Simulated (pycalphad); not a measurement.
An equivalent pycalphad script:

```python
from pycalphad import Database, equilibrium, calculate, variables as v
import numpy as np
db = Database('COST507.tdb')
comps = ['MG', 'CU', 'ZN', 'VA']
phases = ['BCC_B2', 'CUMG2', 'CUZN_GAMMA', 'FCC_A1', 'HCP_A3', 'HCP_ZN', 'LAVES_C14', 'LAVES_C15', 'LAVES_C36', 'LIQUID', 'MG2ZN11', 'MG2ZN3', 'MG7ZN3', 'MGZN', 'MGZN2']
eq = equilibrium(db, comps, phases, {v.X('CU'): 0.1573, v.X('ZN'): 0.0105, v.T: np.arange(1050, 349, -25), v.P: 101325, v.N: 1}, output=['HM', 'SM'])
```

CALPHAD calculation (pycalphad, COST 507 light-alloy database (1999)), 1 atm. These are 1990s assessments: newer ones move some temperatures and phases. Amounts are mole fractions of atoms. Diffusion is slow at the low end, where real alloys seldom reach equilibrium.

Results at three of the temperatures:

```
T = 825.00 K, P = 101325 Pa, N = 1 mol of atoms
G = -40967 J/mol, H = 19197 J/mol, S = 72.93 J/(mol K)  (SER reference)
chemical potentials (J/mol): Mg -35979, Cu -64214, Zn -88011
phase             fraction      x(Mg)      x(Cu)      x(Zn)
LIQUID              1.0000     0.8322     0.1573     0.0105
```

```
T = 450.00 K, P = 101325 Pa, N = 1 mol of atoms
G = -20261 J/mol, H = -805 J/mol, S = 43.24 J/(mol K)  (SER reference)
chemical potentials (J/mol): Mg -15557, Cu -43525, Zn -44609
phase             fraction      x(Mg)      x(Cu)      x(Zn)
HCP_A3              0.5265     0.9991   1.77e-06   0.000914
CUMG2               0.4450     0.6667     0.3333       none
LAVES_C15           0.0285     0.3336     0.3145     0.3519
```

```
T = 350.00 K, P = 101325 Pa, N = 1 mol of atoms
G = -16254 J/mol, H = -3416 J/mol, S = 36.68 J/(mol K)  (SER reference)
chemical potentials (J/mol): Mg -11543, Cu -39674, Zn -38794
phase             fraction      x(Mg)      x(Cu)      x(Zn)
HCP_A3              0.5255     0.9998   3.37e-08   0.000236
CUMG2               0.4461     0.6667     0.3333       none
LAVES_C15           0.0285     0.3334     0.3024     0.3642
```

Changes of the phase set, refined by bisection:

| T (K) | phases above | phases below |
|---|---|---|
| 756.4 | liquid | hcp + liquid |
| 754.3 | hcp + liquid | CUMG2 + hcp + liquid |
| 712 ± 1 | CUMG2 + hcp + liquid | CUMG2 + hcp + LAVES_C15 |

Database names, with the compositions (at.%) that they take in these runs: CUMG2: Mg 67 Cu 33; LAVES_C15: Zn 32-36 Mg 33 Cu 30-34. HCP_A3 is hcp. An entry "none" or "no" means that the model of the phase leaves that element out.
